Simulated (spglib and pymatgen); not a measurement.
Space group C2/m (No. 12); a = 9.3202 Å, b = 4.1338 Å, c = 5.8481 Å, α = 90.00°, β = 107.48°, γ = 90.00°

| atom | site | symmetry | x | y | z |
|---|---|---|---|---|---|
| Ti | 4i | m | 0.1445 | 0.5000 | 0.3282 |
| Ti | 4i | m | 0.3418 | 0.0000 | 0.1782 |
| Ti | 2c | 2/m | 0.5000 | 0.5000 | 0.5000 |
| O | 2b | 2/m | 0.0000 | 0.5000 | 0.0000 |
| O | 4i | m | 0.3233 | 0.5000 | 0.1692 |
| O | 4i | m | 0.1743 | 0.0000 | 0.3467 |

Q: List the strongest reflections for Cu Kα radiation (λ = 1.54184 Å).

A: Simulated powder pattern, Cu Kα, λ = 1.54184 Å (kinematic, ideal powder, no thermal factors, no anomalous dispersion; the 30 strongest lines at most, above 1 %, up to 2θ = 90°):

```
2θ (°)  d (Å)  I/Imax (%)             hkl
------  -----  ----------  --------------
15.89   5.578          10           (001)
19.98   4.445         6.8           (200)
21.50   4.134         4.0        (-2 0 1)
23.74   3.748          14           (110)
26.93   3.311          14        (-1 1 1)
30.37   2.943          13           (111)
32.09   2.789         7.7           (002)
32.37   2.766         7.2        (-2 0 2)
36.86   2.438          11        (-3 1 1)
37.34   2.408          36           (310)
37.68   2.387          39        (-1 1 2)
40.59   2.222         7.0           (400)
43.16   2.096          51           (202)
43.80   2.067         100  (020)+(-4 0 2)
53.97   1.699         3.5        (-5 1 1)
56.23   1.636         4.6           (312)
56.93   1.617         3.8        (-5 1 2)
61.24   1.514         3.6           (420)
62.71   1.482          11           (600)
63.18   1.472          27           (222)
63.65   1.462          14        (-2 0 4)
63.67   1.461          26        (-4 2 2)
75.07   1.265         3.5           (512)
75.73   1.256         4.6           (114)
75.98   1.252         3.1        (-7 1 2)
76.20   1.249         4.4           (330)
76.41   1.246         4.9        (-1 3 2)
76.63   1.243         4.2        (-5 1 4)
79.61   1.204          10           (620)
80.47   1.194          13        (-2 2 4)
```

The structure is the DFT-relaxed one (GGA, GGA+U or r2SCAN) of Materials Project entry mp-1203. By spglib and pymatgen, symprec 0.01 Å.
